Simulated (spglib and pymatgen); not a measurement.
## CeNiGe3: one structure

CeNiGe₃: orthorhombic, a = 4.1529 Å, b = 21.8196 Å, c = 4.1702 Å, α = 90.00°, β = 90.00°, γ = 90.00°.

Q: Give the spacings of the planes (-2 -1 3) and (-1 3 0) and the angle between them.

A: d(-2 -1 3) = 1.153 Å, d(-1 3 0) = 3.606 Å, angle between normals 62.9°; both lie in the zone [-9 -3 -7].

Q: Give the spacings of the planes (-2 3 -1) and (013) and the angle between them.

A: d(-2 3 -1) = 1.801 Å, d(013) = 1.387 Å, angle between normals 114.5°; both lie in the zone [5 3 -1].

Q: Give the spacings of the planes (211) and (3 -1 1) and the angle between them.

A: d(211) = 1.852 Å, d(3 -1 1) = 1.311 Å, angle between normals 11.6°; both lie in the zone [2 1 -5].

The structure is the DFT-relaxed one (GGA, GGA+U or r2SCAN) of Materials Project entry mp-1205748. Analysis: spglib and pymatgen, 0.01 Å.
